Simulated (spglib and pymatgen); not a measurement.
**KCaF₃ structure problem**

Data:

```xyz
5
Lattice="4.4817 0.0000 0.0000 0.0000 4.4817 0.0000 0.0000 0.0000 4.4817" Properties=species:S:1:pos:R:3 pbc="T T T"
K      2.2409     2.2409     2.2409
Ca     0.0000     0.0000     0.0000
F      0.0000     2.2409     0.0000
F      2.2409     0.0000     0.0000
F      0.0000     0.0000     2.2409
```

**Question.** What is the symmetry of this crystal? Give space group, standard cell and sites.

**Answer.** Cubic, point group m-3m, Pearson symbol cP5, cubic perovskite structure; the primitive cell holds 5 atoms. Sites, in one of the equivalent choices of origin:

Space group Pm-3m (No. 221); a = b = c = 4.4817 Å, α = β = γ = 90.00°

| atom | site | symmetry | x | y | z |
|---|---|---|---|---|---|
| K | 1b | m-3m | 0.5000 | 0.5000 | 0.5000 |
| Ca | 1a | m-3m | 0.0000 | 0.0000 | 0.0000 |
| F | 3d | 4/mm.m | 0.0000 | 0.0000 | 0.5000 |

Structure: Materials Project mp-4950, relaxed with DFT. (spglib and pymatgen; tolerance 0.01 Å.)
